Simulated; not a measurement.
DFT, LDA, plane waves, the program's default PAW files, spin-polarised: CeMg2, supercell, atoms displaced (from the phase in space group 227, mp-21419) (Mg8Ce4), 12 atoms, spin-polarised from a ferromagnetic start (1 μB on Ce). Basis and mesh were picked for this test and aren't claimed converged.

```
Property                                                            Value
---------------------------------------  --------------------------------
cell                                     6.10, 12.20, 6.10 Å; 60, 60, 60°
distance to the nearest atom                               2.99 to 3.55 Å
task                                                         single point
k mesh                                                              4×2×4
hamiltonian.xc                                                        lda
kind of files                                                         paw
scf.occupations.method                                        fermi_dirac
scf.occupations.width                                              0.2 eV
output.forces                                                        true
magnetization.spin_polarized                                         true
binding of workers (--pin)                                            off
k-point pools (--kpoint-pools)                                          1
memory maximum (--max-ram)                                           8GiB
accuracy                                                 medium (default)
basis.precision                                            auto (default)
basis.xc_grid                                                 1 (default)
scf.eigensolver.kind                                       auto (default)
scf.convergence.dr2_threshold                             1e-07 (default)
scf.lower_state_search                                    light (default)
k-points after symmetry (for each spin)                                20
bands at the start                                                    100
electrons                                                             128
plane waves at Γ                                                     6261
cutoff (eV)                                                           420
FFT grid                                                         45×90×45
symmetry operations                                                     1
```

Settings of this run: scf.mixing.algorithm = anderson, scf.mixing.preconditioner = auto, scf.mixing.ndim = 1; 4 threads.

```tsv
iteration	dr2 (eV)	Hψ
1	2.29e1	16104
2	9.26e0	7782
3	3.51e0	7868
4	1.29e0	4742
5	4.41e-1	4615
6	1.43e-1	4956
7	5.38e-2	5566
8	3.55e-2	5778
9	3.65e-2	5709
10	4.02e-2	5759
11	4.16e-2	5647
12	4.02e-2	5400
13	3.62e-2	5006
14	3.14e-2	4799
…	…	…
39	3.26e-5	4167
40	2.40e-5	4119
41	1.76e-5	4122
42	1.29e-5	4072
43	9.49e-6	4028
44	6.89e-6	4073
45	5.05e-6	4040
46	3.70e-6	4025
…	…	…
69	2.57e-9	4014
70	1.87e-9	4053
71	1.36e-9	4014
72	9.90e-10	4017
73	7.20e-10	4000
74	5.23e-10	4000
75	8.31e-8	8201
76	6.02e-8	8160
```

It converged after 76 SCF iterations. The residual passes the threshold 18 iterations ahead of the end: the program's stop has further conditions (on the energy's change, on-site and spin residuals, and checks that can put off the close).

Task: Which change of one setting makes this cycle converge in far fewer steps?

Result: One answer among several that fit: scf.mixing.ndim = not set (22 SCF iterations) or scf.mixing.ndim = 4 (23 SCF iterations), all else kept. With more settings changed, the fewest of all runs of this system: scf.mixing.algorithm = auto (default), scf.mixing.preconditioner = ldos, scf.mixing.ndim = not set (13). In that run the program took: scf.eigensolver.kind band_cg, --slots 4. The first change moves the result by: energy under 0.001 meV/atom, forces (largest component) 0.0034 meV/Å, magnetization under 0.001 μB/atom, absolute magnetization under 0.001 μB/atom. Counts are of single runs.

Keys are those of the program.
